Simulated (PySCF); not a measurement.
Gas-phase reaction: 2 BCl3 + BH + 2 H = 3 BHCl2

Energies from PySCF (xtb for GFN2), thermal terms from the rigid-rotor harmonic-oscillator model, ideal gas at 1 bar. † marks an energy on the PBE0/def2-TZVP geometry and frequencies; other levels use their own. MP2 and CCSD(T) freeze the core. 6-31G* has spherical d functions here. Open shells (unrestricted): H (multiplicity 2); the rest are closed-shell singlets. GFN2 has no spin-polarisation term. B3LYP is the form with VWN-RPA correlation. MP2 isn't extrapolated to the basis-set limit; its ΔH°(298 K) is -794.5 kJ in def2-SVP and -810.3 kJ in def2-TZVPP. CCSD(T) isn't extrapolated to the basis-set limit; its ΔH°(298 K) is -792.3 kJ in def2-SVP and -809.0 kJ in def2-TZVPP. The harmonic model lacks anharmonicity and excited electronic states, which grow with temperature; levels with a mode under 35 cm⁻¹ are left out.

```csv
level,"ΔE electronic, kJ","ΔH°(298 K), kJ","ΔS°(298 K), J/K","ΔG°(1000 K), kJ"
B3LYP/def2-TZVP†,-895,-846,-176,-652
BLYP/def2-TZVP†,-883,-835,-176,-641
CCSD(T)/def2-TZVPP†,-858,-809,-176,-615
GFN2-xTB,-1107,-1062,-181,-863
HF/6-31G*,-779,-725,-175,-532
HF/def2-TZVP†,-762,-713,-176,-519
MP2/def2-SVP†,-843,-795,-176,-601
MP2/def2-TZVPP†,-859,-810,-176,-616
r2SCAN/def2-TZVP†,-896,-847,-176,-653
ωB97X-V/def2-TZVP†,-880,-831,-176,-637
```
ΔH° is lowest at GFN2-xTB and highest at HF/def2-TZVP†. No reference value is set beside these.
